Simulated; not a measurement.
Input and output of a self-consistent single point for PtAl2 (P1, 3 atoms in the cell) (unnamed code).

Computed with PBE (plane waves, PAW; the unnamed code).

The change in words: atoms moved at random. Reference geometry:
```xyz
3
Lattice="0.0000 2.9000 2.9000 2.9000 0.0000 2.9000 2.9000 2.9000 0.0000" Properties=species:S:1:pos:R:3 pbc="T T T"
Al     1.4500     1.4500     1.4500
Al     4.3501     4.3501     4.3501
Pt     0.0000     0.0000     0.0000
```

Reference input (self-consistent single point, DFT, PBE, plane waves, default PAW files): kpoints.mp_grid.grid = 13 13 13; hamiltonian.xc = pbe; hamiltonian.pseudopotentials = {kind: paw} (the program's default PAW files); scf.occupations.method = fermi_dirac; scf.occupations.width = 0.0073 Ry. This run's input differs from it in these lines:

Input for the unnamed code:
```diff
@@ -6,5 +6,5 @@
   atoms:
-    - { symbol: Al, position: [0.25000000, 0.25000000, 0.25000000] }
-    - { symbol: Al, position: [0.75000000, 0.75000000, 0.75000000] }
-    - { symbol: Pt, position: [0.00000000, 0.00000000, 0.00000000] }
+    - { symbol: Al, position: [0.25373000, 0.25042700, 0.24466500] }
+    - { symbol: Al, position: [0.74004500, 0.74163700, 0.76742900] }
+    - { symbol: Pt, position: [0.00622500, 0.00793500, -0.01209400] }
 kpoints:
```

Output, abridged:

```
SCF iter   1: F=—  HF=-13600.523732 eV  |F-HF|=—  |Δ(HF+E_count)|=         —  Δρ=2.45e-3  dr2=4.45e-3  ethr=1.77e-3  ⟨swp⟩=5.2  Hψ=92788  notcnv=0
all-band conjugate gradients solve this SCF's bands
preconditioner: auto → Kerker (q_TF=auto, 2.424 Å⁻¹)
SCF iter   2: F=—  HF=-13600.523176 eV  |F-HF|=—  |Δ(HF+E_count)|=   5.55e-4  Δρ=1.08e-3  dr2=6.46e-4  ethr=1.85e-5  ⟨swp⟩=1.9  Hψ=29460  notcnv=0
SCF iter   3: F=—  HF=-13600.523034 eV  |F-HF|=—  |Δ(HF+E_count)|=   1.43e-4  Δρ=3.85e-4  dr2=7.24e-5  ethr=2.69e-6  ⟨swp⟩=2.1  Hψ=26092  notcnv=0
SCF iter   4: F=—  HF=-13600.523008 eV  |F-HF|=—  |Δ(HF+E_count)|=   2.56e-5  Δρ=6.33e-5  dr2=2.27e-6  ethr=3.02e-7  ⟨swp⟩=2.6  Hψ=29849  notcnv=0
SCF iter   5: F=—  HF=-13600.523008 eV  |F-HF|=—  |Δ(HF+E_count)|=   4.00e-7  Δρ=1.72e-5  dr2=2.87e-7  ethr=9.45e-9  ⟨swp⟩=2.2  Hψ=25151  notcnv=0
SCF iter   6: F=-13600.523008 eV  HF=-13600.523008 eV  |F-HF|=1.90e-8  |Δ(HF+E_count)|=   9.99e-9  Δρ=9.05e-6  dr2=4.63e-8  ethr=4.17e-10  ⟨swp⟩=4.8  Hψ=68085  notcnv=0
SCF 1 converged in 6 iterations: F = -13600.523008 eV  dr2 = 4.63e-8
Free energy (F): -13600.523008 eV
Internal energy: -13600.486985 eV  (E = F + TS)
E sigma→0 (E₀):  -13600.504996 eV
Entropy (-TS):   -0.036023 eV (-12.008 meV/atom)
Fermi energy:    12.297565 eV
--- Forces (eV/Å), atoms counted from 1 ---
  atom   1  Al     0.10668343    -0.00415851    -0.00601170
  atom   2  Al    -0.24803104    -0.21257414     0.66707866
  atom   3  Pt     0.14134621     0.21673121    -0.66106828
--- Stress (GPa, compression-positive) ---
       11.899036      -2.126498       0.706418
       -2.126498      11.855048       1.141069
        0.706418       1.141070      11.786709
  P = ⅓ Tr σ = 11.8469 GPa (118.469 kbar)
  The stress holds the Pulay correction. Without it, at fixed plane waves, as pw.x and ABINIT print it: P = 11.7789 GPa
```

The run converged in 6 iterations. Against the reference run the free energy rises by 13.9 meV/atom, the pressure goes from 11.41 to 11.85 GPa and the largest force goes from 0.000 to 0.743 eV/Å.

The starting cell has typed, rounded lattice constants, without a prior relaxation at this level. Its lattice was rescaled by a random factor within 2.5 % of one. For this run, on top of that: atoms moved at random. Spin polarisation is off. With a pressure of about 12 GPa the cell is away from its equilibrium volume at this level. The unnamed code's pressure includes its estimate of the finite-basis (Pulay) stress.

Cost on one core of a shared machine: roughly 50 s.
